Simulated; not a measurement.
DFT, LDA, plane waves, the program's default PAW files: ZrPbO3, atoms displaced (from the phase in space group 38, mp-20337) (O3ZrPb), 5 atoms. Basis and mesh were picked for this test and aren't claimed converged.

```json
{
  "cell": "4.18, 4.28, 4.28 Å; 88.4, 90, 90°",
  "distance_to_the_nearest_atom": "2.03 to 2.34 Å",
  "task": "single point",
  "k mesh": "6×6×6",
  "hamiltonian.xc": "lda",
  "kind_of_files": "paw",
  "scf.occupations.method": "fermi_dirac",
  "scf.occupations.width": "0.05 eV",
  "output.forces": "true",
  "binding of workers (--pin)": "off",
  "k-point pools (--kpoint-pools)": "1",
  "memory maximum (--max-ram)": "8GiB",
  "accuracy": "medium (default)",
  "basis.precision": "auto (default)",
  "basis.xc_grid": "1 (default)",
  "scf.mixing.algorithm": "auto (default)",
  "scf.mixing.preconditioner": "auto (default)",
  "scf.convergence.dr2_threshold": "1e-07 (default)",
  "scf.lower_state_search": "light (default)",
  "k-points after symmetry": "112",
  "bands_at_the_start": "27",
  "electrons": "44",
  "plane waves at Γ": "1467",
  "cutoff (eV)": "420",
  "FFT grid": "30×30×30",
  "symmetry_operations": "1"
}
```

One run each.

All on 4 threads. Base settings, kept where nothing else is said: scf.eigensolver.kind = auto (default), scf.eigensolver.mixed_precision = false (default), scf.eigensolver.cushion = auto (default), scf.eigensolver.full_accuracy = false (default), scf.algorithm = auto (default) (scf.eigensolver.max_subspace_factor, scf.eigensolver.real_solve not set). The settings tried:
- scf.eigensolver.kind = davidson
- scf.algorithm = direct_min
- scf.eigensolver.kind = davidson, scf.eigensolver.cushion = true
- scf.eigensolver.real_solve = false
- scf.eigensolver.kind = davidson, scf.eigensolver.max_subspace_factor = 2
- scf.algorithm = density_mixing
- the base settings
- scf.eigensolver.kind = davidson, scf.eigensolver.max_subspace_factor = 6
- scf.eigensolver.full_accuracy = true
- scf.eigensolver.mixed_precision = true
- scf.eigensolver.kind = davidson, scf.eigensolver.mixed_precision = true

Task: Name the extremes by applications of H to a band: fewest, most, and any that don't converge.

Result: Fewest applications of H to a band, with those close behind: scf.eigensolver.real_solve = false (45314); the base settings (45355); scf.algorithm = density_mixing (45355). Most among those that reach the base run's result: scf.algorithm = direct_min (164860). All converged.

| setting | applications of H to a band | SCF iterations (all cycles of the run, searches included) | end |
|---|---|---|---|
| scf.eigensolver.real_solve = false | 45314 | 6 | converged |
| the base settings | 45355 | 6 | converged |
| scf.algorithm = density_mixing | 45355 | 6 | converged |
| scf.eigensolver.kind = davidson, scf.eigensolver.mixed_precision = true | 70297 | 7 | converged |
| scf.eigensolver.mixed_precision = true | 70297 | 7 | converged |
| scf.eigensolver.kind = davidson, scf.eigensolver.max_subspace_factor = 6 | 70317 | 7 | converged |
| scf.eigensolver.kind = davidson | 70479 | 7 | converged |
| scf.eigensolver.kind = davidson, scf.eigensolver.cushion = true | 75043 | 7 | converged |
| scf.eigensolver.kind = davidson, scf.eigensolver.max_subspace_factor = 2 | 85929 | 7 | converged |
| scf.eigensolver.full_accuracy = true | 121609 | 7 | converged |
| scf.algorithm = direct_min | 164860 | 6 | converged |

An iteration's cost differs between solvers, so these counts don't give the time.

Keys are those of the program.
